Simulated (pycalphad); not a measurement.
Source of the numbers: pycalphad with the COST 507 light-alloy database (1999); pressure 1 atm. These are 1990s assessments: newer ones move some temperatures and phases. Phase fractions are per mole of atoms. Kinetics are ignored, which matters at the lower temperatures.

Task: Give the equilibrium state of Al-0.66Li-10.39Mg (at.%) at 350 K.

Result: fcc, fraction 0.747, with 0.49 Li, 1.1 Mg at.%; ALMG_BETA, fraction 0.247, with no Li, 38.9 Mg at.%; ALLI, fraction 0.006, with 47.7 Li, <0.01 Mg at.%.

Task: Give the equilibrium state of Al-0.66Li-10.39Mg (at.%) at 475 K.

Result: 
```
T = 475.00 K, P = 101325 Pa, N = 1 mol of atoms
G = -15815 J/mol, H = 4451 J/mol, S = 42.67 J/(mol K)  (SER reference)
chemical potentials (J/mol): Al -14732, Li -52601, Mg -22749
phase             fraction      x(Al)      x(Li)      x(Mg)
FCC_A1              0.8117     0.9540     0.0081     0.0378
ALMG_BETA           0.1883     0.6114       none     0.3886
```

Database names, with the compositions (at.%) that they take in these runs: ALMG_BETA: Al 61 Mg 39; ALLI: Al 52 Li 48. FCC_A1 is fcc. An entry "none" or "no" means that the model of the phase leaves that element out.
